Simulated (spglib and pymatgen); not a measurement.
# Lu(MnAl$_{2}$)$_{4}$: one structure

Lu(MnAl$_{2}$)$_{4}$: tetragonal, a = 8.7634 Å, b = 8.7634 Å, c = 5.1945 Å, α = 90.00°, β = 90.00°, γ = 90.00°.

**Question.** Give the spacings of the planes (-1 3 2) and (1 -2 3) and the angle between them.

**Answer.** d(-1 3 2) = 1.895 Å, d(1 -2 3) = 1.584 Å, angle between normals 66.8°; both lie in the zone [13 5 -1].

**Question.** Give the spacings of the planes (123) and (132) and the angle between them.

**Answer.** d(123) = 1.584 Å, d(132) = 1.895 Å, angle between normals 19.8°; both lie in the zone [-5 1 1].

**Question.** Compute d for (1 3 -1) and (1 2 -2) and their interplanar angle.

**Answer.** d(1 3 -1) = 2.445 Å, d(1 2 -2) = 2.165 Å, angle between normals 29.0°; both lie in the zone [-4 1 -1].

Structure: Materials Project mp-1103523, relaxed with DFT. Analysis: spglib and pymatgen, 0.01 Å.
